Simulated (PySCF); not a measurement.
Gas-phase reaction: 2 InCl + 3 F = InF₃ + InCl₂

Energies from PySCF (xtb for GFN2), thermal terms from the rigid-rotor harmonic-oscillator model, ideal gas at 1 bar. † marks an energy on the PBE0/def2-TZVP geometry and frequencies; other levels use their own. Open shells (unrestricted): F (multiplicity 2, electronic degeneracy 6), InCl₂ (multiplicity 2); the rest are closed-shell singlets. GFN2 has no spin-polarisation term. Spin-orbit splitting is ignored; it lowers the true energy and changes the entropy of F. In: scalar-relativistic def2 core potential, no spin-orbit coupling. InCl₂: computed as isolated molecules; such fragments, hydroxides, amides, oligomers or adducts are transient or little studied in the gas. The harmonic model lacks anharmonicity and excited electronic states, which grow with temperature; levels with a mode under 35 cm⁻¹ are left out. Soft modes under 120 cm⁻¹ make the harmonic entropy rough for InCl₂.

ΔH° and ΔS° at 298 K: BLYP/def2-TZVP† -928 kJ, -354 J/K; GFN2-xTB -829 kJ, -325 J/K; M06-2X/def2-TZVP† -968 kJ, -354 J/K; PBE/def2-SVP -975 kJ, -349 J/K; PBE/def2-TZVP† -986 kJ, -354 J/K; ωB97X-V/def2-TZVP† -963 kJ, -354 J/K.

### Question
With the heat capacities included, give log10 K (1 bar) at 500, 600, 800, 1400, 2000 K from BLYP/def2-TZVP†, GFN2-xTB, M06-2X/def2-TZVP†, PBE/def2-SVP, PBE/def2-TZVP†, ωB97X-V/def2-TZVP†.

### Answer
```csv
T (K),BLYP/def2-TZVP†,GFN2-xTB,M06-2X/def2-TZVP†,PBE/def2-SVP,PBE/def2-TZVP†,ωB97X-V/def2-TZVP†
500,78.5,69.6,82.6,83.6,84.5,82.1
600,62.3,55.2,65.7,66.6,67.3,65.3
800,42.0,37.1,44.6,45.3,45.8,44.3
1400,16.0,14.0,17.5,18.1,18.2,17.3
2000,5.7,4.8,6.7,7.2,7.2,6.6
```
